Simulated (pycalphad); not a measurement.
An equivalent pycalphad script:

```python
from pycalphad import Database, equilibrium, calculate, variables as v
import numpy as np
db = Database('COST507.tdb')
comps = ['CU', 'ZN', 'VA']
phases = ['BCC_B2', 'CUZN_GAMMA', 'FCC_A1', 'HCP_A3', 'HCP_ZN', 'LIQUID']
eq = equilibrium(db, comps, phases, {v.X('ZN'): 0.0024, v.T: np.arange(1450, 349, -25), v.P: 101325, v.N: 1}, output=['HM', 'SM'])
```

Source of the numbers: pycalphad with the COST 507 light-alloy database (1999); pressure 1 atm. No gas phase is included, though pure Zn would boil below 1177 °C. These are 1990s assessments: newer ones move some temperatures and phases. Amounts are mole fractions of atoms. Kinetics are ignored, which matters at the lower temperatures.

Results at three of the temperatures:

```
T = 1300.00 K, P = 101325 Pa, N = 1 mol of atoms
G = -67340 J/mol, H = 27517 J/mol, S = 72.97 J/(mol K)  (SER reference)
chemical potentials (J/mol): Cu -67087, Zn -172467
phase             fraction      x(Cu)      x(Zn)
FCC_A1              1.0000     0.9976     0.0024
```

```
T = 825.00 K, P = 101325 Pa, N = 1 mol of atoms
G = -35580 J/mol, H = 13848 J/mol, S = 59.91 J/(mol K)  (SER reference)
chemical potentials (J/mol): Cu -35396, Zn -111920
phase             fraction      x(Cu)      x(Zn)
FCC_A1              1.0000     0.9976     0.0024
```

```
T = 700.00 K, P = 101325 Pa, N = 1 mol of atoms
G = -28367 J/mol, H = 10406 J/mol, S = 55.39 J/(mol K)  (SER reference)
chemical potentials (J/mol): Cu -28201, Zn -97251
phase             fraction      x(Cu)      x(Zn)
FCC_A1              1.0000     0.9976     0.0024
```

Changes of the phase set, refined by bisection:

```json
[
 {"T (°C)": "1083.8", "phases above": "LIQUID", "phases below": "FCC_A1 + LIQUID"},
 {"T (°C)": "1083.4", "phases above": "FCC_A1 + LIQUID", "phases below": "FCC_A1"}
]
```

FCC_A1 is fcc. In Cu-Zn the hcp model also describes the ε phase near CuZn₄.
